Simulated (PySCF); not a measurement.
Gas-phase reaction: InH2Cl + HCl → InHCl2 + 2 H

Method: PySCF energies plus ideal-gas RRHO corrections (1 bar). † marks an energy on the PBE0/def2-TZVP geometry and frequencies. MP2 and CCSD(T) freeze the core. Open shells (unrestricted): H (multiplicity 2); the rest are closed-shell singlets. B3LYP is the form with VWN-RPA correlation. In: scalar-relativistic def2 core potential, no spin-orbit coupling. InH2Cl, InHCl2: computed as isolated molecules; such fragments, hydroxides, amides, oligomers or adducts are transient or little studied in the gas. MP2 isn't extrapolated to the basis-set limit; its ΔH°(298 K) is 286.8 kJ in def2-SVP and 307.8 kJ in def2-TZVPP. CCSD(T) isn't extrapolated to the basis-set limit; its ΔH°(298 K) is 316.6 kJ in def2-SVP and 337.2 kJ in def2-TZVPP. The harmonic model lacks anharmonicity and excited electronic states, which grow with temperature; levels with a mode under 35 cm⁻¹ are left out. Soft modes under 120 cm⁻¹ make the harmonic entropy rough for InHCl2.

ΔH° and ΔS° at 298 K: B3LYP/def2-TZVP† 342 kJ, 80 J/K; BLYP/def2-TZVP† 339 kJ, 80 J/K; CCSD(T)/def2-SVP† 317 kJ, 80 J/K; MP2/def2-TZVPP† 308 kJ, 80 J/K.

Question: With the heat capacities included, give log10 K (1 bar) at 800, 1000, 1200, 2000, 2500 K from B3LYP/def2-TZVP†, BLYP/def2-TZVP†, CCSD(T)/def2-SVP†, MP2/def2-TZVPP†.

Answer: 
```csv
T (K),B3LYP/def2-TZVP†,BLYP/def2-TZVP†,CCSD(T)/def2-SVP†,MP2/def2-TZVPP†
800,-17.8,-17.5,-16.1,-15.5
1000,-13.2,-13.0,-11.8,-11.3
1200,-10.1,-9.9,-8.9,-8.5
2000,-3.8,-3.7,-3.1,-2.8
2500,-1.8,-1.8,-1.3,-1.1
```
